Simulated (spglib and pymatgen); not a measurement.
# K2TcCl6: a form to analyse

An unreduced description of a crystal follows.

```xyz
9
Lattice="-6.7886 -3.6115 -9.2565 -5.4812 -9.1227 -13.2798 -3.9435 -9.3227 -6.5074" Properties=species:S:1:pos:R:3 pbc="T T T"
Cl   -11.6100   -18.0926   -22.1951
Cl   -12.2894   -15.2288   -20.1045
Cl   -10.1890   -10.6008   -16.8810
Cl   -13.0884   -15.1249   -23.6236
Cl   -14.9315   -19.8196   -26.9075
Cl    -8.8222   -13.3444   -15.5604
K     -6.8741    -8.7764   -12.3041
K     -9.6147   -13.3378   -18.9440
Tc    -8.2444   -11.0571   -15.6240
```

Task: Find the space group, the conventional cell and the occupied Wyckoff positions.

Result: Cubic, point group m-3m, Pearson symbol cF36; the primitive cell holds 9 atoms. Sites, in one of the equivalent choices of origin:

Space group Fm-3m (No. 225); a = 9.825 Å, b = 9.825 Å, c = 9.825 Å, α = 90.00°, β = 90.00°, γ = 90.00°

| atom | site | symmetry | x | y | z |
|---|---|---|---|---|---|
| K | 8c | -43m | 0.2500 | 0.2500 | 0.2500 |
| Tc | 4a | m-3m | 0.0000 | 0.0000 | 0.0000 |
| Cl | 24e | 4m.m | 0.0000 | 0.0000 | 0.2402 |

Structure: Materials Project mp-27632, relaxed with DFT. Analysis: spglib and pymatgen, 0.01 Å.
